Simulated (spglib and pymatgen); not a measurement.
# KTl(SO$_{4}$)$_{2}$: one structure

A powder of KTl(SO4)2 is trigonal.

Simulated powder pattern, Ag Kα, λ = 0.560885 Å (kinematic, ideal powder, no thermal factors, no anomalous dispersion; the 18 strongest lines at most, above 1 %, up to 2θ = 30°):

| 2θ (°) | I/Imax (%) |
|---|---|
| 3.68 | 74 |
| 7.57 | 34 |
| 7.87 | 17 |
| 8.95 | 100 |
| 9.68 | 18 |
| 11.40 | 14 |
| 12.36 | 30 |
| 12.96 | 32 |
| 13.48 | 11 |
| 14.41 | 12 |
| 14.93 | 22 |
| 15.77 | 17 |
| 17.08 | 14 |
| 17.95 | 11 |
| 19.70 | 18 |
| 20.47 | 18 |
| 22.20 | 12 |
| 22.55 | 11 |

**Question.** What lattice and cell parameters give these lines?

**Answer.** Centring R, a = b = 4.969 Å, c = 26.175 Å, α = β = 90.00°, γ = 120.00°. Lines: 3.68° (0003), 7.57° (1 0 -1 1), 7.87° (0 1 -1 2), 8.95° (1 0 -1 4), 9.68° (0 1 -1 5), 11.40° (1 0 -1 7), 12.36° (0 1 -1 8), 12.96° (1 1 -2 0), 13.48° (1 1 -2 3), 14.41° (1 0 -1 10), 14.93° (1 1 -2 6), 15.77° (0 2 -2 4), 17.08° (1 1 -2 9), 17.95° (2 0 -2 8), 19.70° (1 1 -2 12), 20.47° (2 1 -3 4), 22.20° (1 2 -3 8), 22.55° (3 0 -3 0). The structure behind the pattern has space group R32, hexagonal axes (No. 155); the lines alone need not fix it.

The structure is the DFT-relaxed one (GGA, GGA+U or r2SCAN) of Materials Project entry mp-1211257. Worked out with spglib and pymatgen to 0.01 Å.
